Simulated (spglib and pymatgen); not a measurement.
**HoRe$_{2}$: one structure**

A powder of HoRe₂ is hexagonal.

Simulated powder pattern, Ag Kα, λ = 0.560885 Å (kinematic, ideal powder, no thermal factors, no anomalous dispersion; the 18 strongest lines at most, above 1 %, up to 2θ = 30°):

```
2θ (°)  I/Imax (%)
------  ----------
11.93           22
12.99           63
13.79          9.4
14.02          100
14.27           92
14.69           23
15.63           25
16.24           13
17.67          7.4
21.38           28
22.03           29
23.06           39
23.52           13
24.00           36
26.15           16
27.38           15
28.03           13
28.25           21
```

Question: What lattice and cell parameters give these lines?

Answer: Centring P, a = b = 5.3957 Å, c = 8.7754 Å, α = β = 90.00°, γ = 120.00°. Lines: 11.93° (1 1 -2 0), 12.99° (1 0 -1 3), 13.79° (2 0 -2 0), 14.02° (1 1 -2 2), 14.27° (2 0 -2 1), 14.69° (0004), 15.63° (2 0 -2 2), 16.24° (1 0 -1 4), 17.67° (2 0 -2 3), 21.38° (2 1 -3 3), 22.03° (3 0 -3 2), 23.06° (2 0 -2 5), 23.52° (2 1 -3 4), 24.00° (2 2 -4 0), 26.15° (2 0 -2 6), 27.38° (3 1 -4 3), 28.03° (4 0 -4 1), 28.25° (2 2 -4 4). The structure behind the pattern has space group P6₃/mmc (No. 194); the lines alone need not fix it.

Coordinates from mp-1102328 of the Materials Project (computed, not measured). Analysis: spglib and pymatgen, 0.01 Å.
